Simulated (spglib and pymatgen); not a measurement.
```cif
data_Cd2EuP2
_chemical_formula_sum 'Eu1 Cd2 P2'
_space_group_name_H-M_alt 'P-3m1'
_space_group_IT_number 164
_space_group_name_Hall '-P 3 2"'
_cell_length_a 4.33973
_cell_length_b 4.33973
_cell_length_c 7.13262
_cell_angle_alpha 90.000
_cell_angle_beta 90.000
_cell_angle_gamma 120.000
loop_
_atom_site_label
_atom_site_type_symbol
_atom_site_symmetry_multiplicity
_atom_site_Wyckoff_symbol
_atom_site_fract_x
_atom_site_fract_y
_atom_site_fract_z
_atom_site_occupancy
Eu1 Eu 1 a 0.00000 0.00000 0.00000 1
Cd1 Cd 2 d 0.66667 0.33333 0.36159 1
P1 P 2 d 0.33333 0.66667 0.24703 1
```

Problem. Do the factor-group analysis of the Γ-point phonons.

Solution. Point group -3m, 5 atoms in the primitive cell, 15 modes. Γ = 2A1g + 2Eg + 3A2u + 3Eu. Acoustic: A2u + Eu. IR active: 2A2u + 2Eu. Raman active: 2A1g + 2Eg. Silent: none. (Labels as in phonopy's character tables, standard setting.)

Problem. Which tensor components does the point group allow?

Solution. 
| Property | Result |
|---|---|
| Point group | -3m |
| Centre of inversion | yes |
| Chiral (Sohncke) group | no |
| Spontaneous polarisation | forbidden |
| Dielectric tensor | 2 independent; non-zero ε11, ε22, ε33 |
| Piezoelectric tensor | all zero |
| Elastic tensor | 6 independent; non-zero C11, C12, C13, C14, C22, C23, C24, C33, C44, C55, C56, C66 |

(Cartesian frame: a along x, b in the xy plane; Voigt indices.)

Coordinates from mp-22609 of the Materials Project (computed, not measured). By spglib and pymatgen, symprec 0.01 Å.
